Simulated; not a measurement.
Breaking the Mg1–I3 bond in FIMg (SMILES [F][Mg][I]) (multiplicity 1 held, fragments rigid). Energies count from the point at 2.532 Å.
Geometry at that point (charge 0, multiplicity 1):
```xyz
3

Mg     0.000     0.000    -1.601
F      0.000     0.000    -3.351
I      0.000     0.000     0.932
```

Signs of static correlation in def2-TZVPPD, with CASSCF(6,4), from runs.

```tsv
R (Å)	T1 of restricted CCSD	⟨S²⟩ of UHF	largest double amplitude of restricted CCSD	weight of the CASSCF reference in MRCISD	CASSCF natural occupations
2.026	0.012	0.000	0.025	0.905	2.00 2.00 1.99 0.01
2.279	0.012	0.000	0.025	0.904	2.00 2.00 1.99 0.01
2.532	0.012	0.000	0.026	0.904	2.00 2.00 1.99 0.02
2.785	0.013	0.000	0.031	0.903	2.00 2.00 1.98 0.02
3.039	0.013	0.000	0.048	0.903	2.00 2.00 1.97 0.03
3.418	0.015	0.000	0.080	0.903	2.00 2.00 1.94 0.06
3.798	0.019	0.437	0.119	0.904	2.00 2.00 1.88 0.12
4.431	…	0.894	0.215	0.906	2.00 2.00 1.65 0.35
5.064	0.075	0.986	0.406	0.907	2.00 2.00 1.35 0.65
5.824	…	1.006	0.735	0.908	2.00 2.00 1.14 0.86
6.837	0.147	1.010	0.998	0.908	2.00 2.00 1.00 1.00
8.103	0.146	1.010	1.070	0.908	2.00 2.00 1.00 1.00
```

Task: Some entries are withheld; supply them.

Result: 
- 4.431, T1 of restricted CCSD: 0.038
- 5.824, T1 of restricted CCSD: 0.122

Doubts at one or more of the structures used: active orbitals that take no part (SC-NEVPT2 on CASSCF(6,4)/def2-TZVPPD); a restricted determinant that unrestricted orbitals would lower (R-CCSD(T)/def2-TZVPPD); other coupled-cluster roots lie near (R-CCSD(T)/def2-TZVPPD); T1 above 0.05 (R-CCSD(T)/def2-TZVPPD, U-CCSD(T)/def2-TZVPPD); a spin-contaminated determinant (U-CCSD(T)/def2-TZVPPD); the program's own flag: other amplitudes (U-CCSD(T)/def2-TZVPPD).
